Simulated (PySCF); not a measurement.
Gas-phase reaction: i-Si4H10 = 2 Si2H5

Computed with PySCF and rigid-rotor harmonic-oscillator thermochemistry at 1 bar. † marks an energy on the PBE0/def2-TZVP geometry and frequencies; other levels use their own. 6-31G* has spherical d functions here. Open shells (unrestricted): Si2H5 (multiplicity 2); the rest are closed-shell singlets. Si2H5: computed as isolated molecules; such fragments, hydroxides, amides, oligomers or adducts are transient or little studied in the gas. The harmonic model lacks anharmonicity and excited electronic states, which grow with temperature; levels with a mode under 35 cm⁻¹ are left out. Internal rotation in i-Si4H10, Si2H5 is treated as a harmonic vibration of one conformer, which makes the entropy rough.

ΔH° and ΔS° at 298 K: BLYP/def2-TZVP† 271 kJ, 175 J/K; HF/6-31G* 218 kJ, 174 J/K; HF/def2-TZVP† 215 kJ, 175 J/K; PBE/def2-SVP 296 kJ, 177 J/K; ωB97M-V/def2-TZVP† 315 kJ, 175 J/K.

Problem. With the heat capacities included, give log10 K (1 bar) at 600, 800, 1000, 1200, 1400 K from BLYP/def2-TZVP†, HF/6-31G*, HF/def2-TZVP†, PBE/def2-SVP, ωB97M-V/def2-TZVP†.

Solution. 
```json
[
 {"T (K)": "600", "BLYP/def2-TZVP†": "-14.5", "HF/6-31G*": "-10.0", "HF/def2-TZVP†": "-9.6", "PBE/def2-SVP": "-16.6", "ωB97M-V/def2-TZVP†": "-18.4"},
 {"T (K)": "800", "BLYP/def2-TZVP†": "-8.7", "HF/6-31G*": "-5.3", "HF/def2-TZVP†": "-5.0", "PBE/def2-SVP": "-10.2", "ωB97M-V/def2-TZVP†": "-11.6"},
 {"T (K)": "1000", "BLYP/def2-TZVP†": "-5.2", "HF/6-31G*": "-2.5", "HF/def2-TZVP†": "-2.3", "PBE/def2-SVP": "-6.4", "ωB97M-V/def2-TZVP†": "-7.6"},
 {"T (K)": "1200", "BLYP/def2-TZVP†": "-2.9", "HF/6-31G*": "-0.7", "HF/def2-TZVP†": "-0.5", "PBE/def2-SVP": "-3.9", "ωB97M-V/def2-TZVP†": "-4.9"},
 {"T (K)": "1400", "BLYP/def2-TZVP†": "-1.3", "HF/6-31G*": "0.6", "HF/def2-TZVP†": "0.7", "PBE/def2-SVP": "-2.2", "ωB97M-V/def2-TZVP†": "-3.0"}
]
```
